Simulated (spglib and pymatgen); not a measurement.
```yaml
crystal:
  lattice:
    - [0.00000, 4.25218, 4.25218]
    - [4.25218, 0.00000, 4.25218]
    - [4.25218, 4.25218, 0.00000]
  atoms:
    - { symbol: Ba, position: [0.75000, 0.75000, 0.75000] }
    - { symbol: Ba, position: [0.25000, 0.25000, 0.25000] }
    - { symbol: Ho, position: [0.00000, 0.00000, 0.00000] }
    - { symbol: Sb, position: [0.50000, 0.50000, 0.50000] }
    - { symbol: O, position: [0.73747, 0.26253, 0.73747] }
    - { symbol: O, position: [0.26253, 0.73747, 0.26253] }
    - { symbol: O, position: [0.73747, 0.26253, 0.26253] }
    - { symbol: O, position: [0.26253, 0.73747, 0.73747] }
    - { symbol: O, position: [0.73747, 0.73747, 0.26253] }
    - { symbol: O, position: [0.26253, 0.26253, 0.73747] }
```

Problem. Give the reciprocal lattice vectors (with 2π) and the volume of the Brillouin zone.

Solution. rows in 1/Å:
```
-0.7388   0.7388   0.7388
 0.7388  -0.7388   0.7388
 0.7388   0.7388  -0.7388
```

Zone volume 1.613 Å⁻³.

Problem. Reduce the Γ-centred 9×9×9 Monkhorst–Pack mesh by symmetry and time reversal: how many points are left?

Solution. 35 of 729.

Problem. Which high-symmetry points and path would a band plot use?

Solution. Several could match; the one computed here: the path of Hinuma et al. (seekpath, lattice type cF2): Γ–X, X–U, K–Γ, Γ–L, L–W, W–X.

```
point      k1      k2      k3
-----  ------  ------  ------
Γ      0.0000  0.0000  0.0000
X      0.5000  0.0000  0.5000
U      0.6250  0.2500  0.6250
K      0.3750  0.3750  0.7500
L      0.5000  0.5000  0.5000
W      0.5000  0.2500  0.7500
```

Coordinates from mp-6687 of the Materials Project (computed, not measured). (spglib and pymatgen; tolerance 0.01 Å.)
